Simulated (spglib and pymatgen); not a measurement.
Space group P3₂12 (No. 153); a = b = 4.729 Å, c = 6.577 Å, α = β = 90.00°, γ = 120.00°

```
atom  site  symmetry       x       y       z
----  ----  --------  ------  ------  ------
Al      3b       ..2  0.1670  0.8330  0.1667
Si      3b       ..2  0.0110  0.5055  0.5000
Mo      3b       ..2  0.3450  0.1725  0.5000
```

The cell is strained by -2 % along [110]; perpendicular directions and fractional coordinates are kept.

Question: What space group results, and how do the sites split?

Answer: Monoclinic, point group 2 (order 2, from 6), Pearson symbol mS18. (No energy is implied.) Sites in one of the equivalent settings:

Space group C2 (No. 5); a = 4.6346 Å, b = 8.1912 Å, c = 6.5774 Å, α = 90.00°, β = 90.00°, γ = 90.00°

| atom | site | symmetry | x | y | z |
|---|---|---|---|---|---|
| Al | 4c | 1 | 0.2505 | 0.0835 | 0.1667 |
| Al | 2b | 2 | 0.5000 | 0.3330 | 0.5000 |
| Si | 4c | 1 | 0.2417 | 0.7472 | 0.1667 |
| Si | 2b | 2 | 0.5000 | 0.0055 | 0.5000 |
| Mo | 4c | 1 | 0.2412 | 0.4137 | 0.1667 |
| Mo | 2b | 2 | 0.5000 | 0.6725 | 0.5000 |

Structure: Materials Project mp-1228015, relaxed with DFT. (spglib and pymatgen; tolerance 0.01 Å.)
